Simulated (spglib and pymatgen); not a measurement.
## Ce(CoP)2 structure problem

This cell was written in a non-standard basis with a shifted origin.

```
Ce(CoP)2
1.0
    3.91165     0.00000    -9.39896
    1.95582    -1.95582     4.69948
    3.91165    -3.91165     0.00000
Ce Co P
1 2 2
Direct
  0.94179   0.80643   0.69258
  0.44179   0.30643   0.44258
  0.44179   0.30643   0.94258
  0.94179   0.06883   0.06138
  0.94179   0.54403   0.32378
```

**Question.** Determine the space group and list the independent atoms.

**Answer.** Tetragonal, point group 4/mmm, Pearson symbol tI10; the primitive cell holds 5 atoms. Sites, in one of the equivalent choices of origin:

Space group I4/mmm (No. 139); a = b = 3.912 Å, c = 9.399 Å, α = β = γ = 90.00°

```csv
atom,site,symmetry,x,y,z
Ce,2a,4/mmm,0.0000,0.0000,0.0000
Co,4d,-4m2,0.0000,0.5000,0.2500
P,4e,4mm,0.0000,0.0000,0.3688
```

The structure is the DFT-relaxed one (GGA, GGA+U or r2SCAN) of Materials Project entry mp-5820. Worked out with spglib and pymatgen to 0.01 Å.
